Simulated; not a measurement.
Input:

Input for the program:
```yaml
crystal:
  periodic: [false, false, false]
  atoms:
    - {symbol: Hg, position_ang: [-0.00000000, -0.00000000, -1.87332638]}
    - {symbol: Hg, position_ang: [0.00000000, 0.00000000, 1.87332638]}
basis:
  gaussian:
    orbitals: def2-TZVP
hamiltonian:
  xc: {name: SVWN5}
relax: {f_tol: 0.003, max_steps: 100}
```

Problem. Which total energy does the run end on?

Solution. -306.61217 Eh (SVWN5/def2-TZVP). The basis has 86 functions.
